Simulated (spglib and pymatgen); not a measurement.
Space group P4₂/mnm (No. 136); a = b = 7.8489 Å, c = 7.4754 Å, α = β = γ = 90.00°

```csv
atom,site,symmetry,x,y,z
Tm,4f,m.2m,0.1780,0.1780,0.0000
Tm,4g,m.2m,0.1614,0.1614,0.5000
Sn,4d,-4..,0.0000,0.5000,0.2500
Au,8j,..m,0.3719,0.3719,0.2674
```

Problem. List the spots of the zero-order Laue zone for the beam along [101].

Solution. one of each Friedel pair, out to 0.66 1/Å (kinematic intensities, thin crystal, no double diffraction; above 0.5 % of the strongest):

| hkl | g (1/Å) | d (Å) | I (%) |
|---|---|---|---|
| 020 | 0.255 | 3.924 | 1.1 |
| 2 0 -2 | 0.369 | 2.707 | 43 |
| 2 1 -2 | 0.391 | 2.559 | 100 |
| 2 -1 -2 | 0.391 | 2.559 | 100 |
| 1 3 -1 | 0.425 | 2.356 | 1.5 |
| 1 -3 -1 | 0.425 | 2.356 | 1.5 |
| 2 2 -2 | 0.449 | 2.228 | 1.0 |
| 2 -2 -2 | 0.449 | 2.228 | 1.0 |
| 040 | 0.510 | 1.962 | 36 |
| 2 3 -2 | 0.532 | 1.881 | 13 |
| 2 -3 -2 | 0.532 | 1.881 | 13 |
| 3 0 -3 | 0.554 | 1.804 | 2.0 |
| 2 4 -2 | 0.629 | 1.589 | 1.5 |
| 2 -4 -2 | 0.629 | 1.589 | 1.5 |
| 1 5 -1 | 0.663 | 1.508 | 0.6 |
| 1 -5 -1 | 0.663 | 1.508 | 0.6 |

Structure: Materials Project mp-1188107, relaxed with DFT. Worked out with spglib and pymatgen to 0.01 Å.
